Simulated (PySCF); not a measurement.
Constitutional and geometric isomers with formula C2H2O2. Gas-phase values, no solvent. One relaxed conformer stands for each flexible species; it need not be the lowest. Strings in code marks are SMILES.

Method: PBE-D3(BJ)/def2-TZVP // B3LYP-D3(BJ)/def2-TZVP in PySCF. Delta-SCF ions had no search for a lower state. Excitations are Tamm–Dancoff values on a coarser integration grid. The basis has no diffuse functions, so Rydberg states are missing or too high.

| species | S1 excitation (TDA) (eV) | T1 excitation (TDA) (eV) | S1 oscillator strength | vertical ionisation energy (Delta-SCF) (eV) |
|---|---|---|---|---|
| `O=C=CO` | 2.94 | ? | 0.001 | ? |
| `C(C=O)=O` (O–C–C–O torsion 180°) | 2.22 | 1.63 | 0.000 | 9.91 |
| `O=C1CO1` | 5.71 | 5.14 | ? | 10.75 |

Task: Some entries are withheld; supply them.

Result: 
- `O=C=CO`, T1 excitation (TDA) (eV): 2.46
- `O=C=CO`, vertical ionisation energy (Delta-SCF) (eV): 9.15
- `O=C1CO1`, S1 oscillator strength: 0.002
